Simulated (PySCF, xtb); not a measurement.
Ge2H5, SMILES [GeH2][GeH3] (connectivity only; charge and spin as stated), charge +1, multiplicity 1.

Harmonic wavenumbers (cm⁻¹) from GFN2-xTB (xtb) at its own minimum, in rising order: 19, 198, 207, 355, 450, 470, 635, 761, 769, 844, 1702, 1789, 1926, 2016, 2018.

### Question
What does PBE-D3(BJ)/def2-TZVP (PySCF) give at its own minimum? (An estimate is asked for; the answer gives what the named calculation found.)

### Answer
51, 221, 315, 318, 519, 589, 692, 809, 818, 854, 2080, 2089, 2120, 2141, 2166. Paired by order, the mean absolute difference is 113 cm⁻¹ and the zero-point energies are 20.2 and 22.6 kcal/mol.
